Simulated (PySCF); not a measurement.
Gas-phase reaction: Ge₃H₈ + 6 F = 3 GeH₂F₂ + 2 H

Computed with PySCF and rigid-rotor harmonic-oscillator thermochemistry at 1 bar. † marks an energy on the PBE0/def2-TZVP geometry and frequencies. MP2 and CCSD(T) freeze the core. Open shells (unrestricted): F (multiplicity 2, electronic degeneracy 6), H (multiplicity 2); the rest are closed-shell singlets. Spin-orbit splitting is ignored; it lowers the true energy and changes the entropy of F. Ge: all electrons, no relativistic terms. GeH₂F₂: computed as isolated molecules; such fragments, hydroxides, amides, oligomers or adducts are transient or little studied in the gas. MP2 isn't extrapolated to the basis-set limit; its ΔH°(298 K) is -1960.7 kJ in def2-SVP and -2072.1 kJ in def2-TZVPP. CCSD(T) isn't extrapolated to the basis-set limit. The harmonic model lacks anharmonicity and excited electronic states, which grow with temperature; levels with a mode under 35 cm⁻¹ are left out. Internal rotation in Ge₃H₈ is treated as a harmonic vibration of one conformer, which makes the entropy rough.

```csv
level,"ΔE electronic, kJ","ΔH°(298 K), kJ","ΔS°(298 K), J/K","ΔG°(1200 K), kJ"
BLYP/def2-TZVP†,-1954,-1966,-288,-1607
CCSD(T)/def2-SVP†,-1760,-1772,-288,-1413
MP2/def2-SVP†,-1949,-1961,-288,-1602
PBE0/def2-SVP†,-1832,-1844,-288,-1485
ωB97X-V/def2-TZVP†,-1914,-1925,-288,-1566
```
ΔH° is lowest at BLYP/def2-TZVP† and highest at CCSD(T)/def2-SVP†. No reference value is set beside these.
